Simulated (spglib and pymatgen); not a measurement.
## CsMgPO$_{4}$ in Pnma

Space group Pnma (No. 62); a = 9.0612 Å, b = 5.5936 Å, c = 9.8996 Å, α = β = γ = 90.00°

```csv
atom,site,symmetry,x,y,z
Cs,4c,.m.,0.0019,0.7500,0.1955
Mg,4c,.m.,0.3232,0.2500,0.0813
P,4c,.m.,0.2054,0.2500,0.4150
O,4c,.m.,0.0354,0.2500,0.4148
O,8d,1,0.2648,0.0245,0.4895
O,4c,.m.,0.2638,0.2500,0.2685
```

Q: Describe the stacking of atomic layers parallel to (010) and the surface mesh of an ideal cut.

A: Surface mesh 9.061 Å × 9.900 Å, angle 90.0°, area 89.70 Å². The stacking repeats (up to a lateral shift) every 5.594 Å. Layers (atoms within 0.1 Å grouped), per mesh:

```csv
layer,height (Å),atoms,gap to next (Å)
1,0.00,Cs2 Mg2 O4 P2,1.26
2,1.26,O2,0.27
3,1.54,O2,1.26
4,2.80,Cs2 Mg2 O4 P2,1.26
5,4.06,O2,0.27
6,4.33,O2,1.26
```

The structure is the DFT-relaxed one (GGA, GGA+U or r2SCAN) of Materials Project entry mp-18329. Analysis: spglib and pymatgen, 0.01 Å.
